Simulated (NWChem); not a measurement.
|  | SMILES | formula | geometry optimised at |
|---|---|---|---|
| A | [SiH3]/C=C(\F)Cl | C2H4ClFSi | B3LYP/6-31G* (spherical d) |
| B | C#CCOC | C4H6O | B3LYP/6-31G* (spherical d) |
| C | [SiH3]/C(=C/F)Cl | C2H4ClFSi | B3LYP/6-31G* (spherical d) |
| D | CB(C)C=O | C3H7BO | B3LYP/6-31G* (spherical d) |

### Question
Rank by dipole moment, lowest first, as NWChem gives it at B3LYP/def2-TZVP. Flexible species stand in one conformer each, which need not be the lowest.

### Answer
A (1.07 D), B (1.53 D), C (1.98 D), D (2.83 D)
